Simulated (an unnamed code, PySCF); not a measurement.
This unnamed-code input computes a r2SCAN/def2-TZVPD energy:

Input for the unnamed code:
```yaml
crystal:
  periodic: [false, false, false]
  atoms:
    - {symbol: Al, position_ang: [0.00000000, 0.00000000, 0.00000000]}
    - {symbol: Cl, position_ang: [0.00000000, 0.00000000, 2.00327036]}
    - {symbol: Cl, position_ang: [-0.00000000, -0.00000000, -2.00327036]}
basis:
  gaussian:
    orbitals: def2-TZVPD
hamiltonian:
  xc: {name: r2SCAN}
total_charge: 1
output: {forces: true}
```

Problem. Write an input for the same energy in PySCF and say what it gives.

Solution. 
```python
from pyscf import gto, scf, dft

mol = gto.M(
    atom='''
    Al    0.00000000    0.00000000    0.00000000
    Cl    0.00000000    0.00000000    2.00327036
    Cl   -0.00000000   -0.00000000   -2.00327036
    ''',
    basis='def2-tzvpd',
    charge=1,
    spin=0,
    verbose=4,
)

mf = dft.RKS(mol, xc='r2scan').density_fit(auxbasis='def2-universal-jkfit')
mf.grids.level = 4
mf.conv_tol = 1e-9
mf.max_cycle = 100
mf.max_memory = 1500
mf.kernel()
if not mf.converged:
    mf = mf.newton()
    mf.kernel(mf.make_rdm1())
mf.analyze()
```
It gives -1162.59173 Eh, and the unnamed code -1162.59174 Eh, a difference of 0.01 mEh.

It need not be the lowest isomer of its formula.
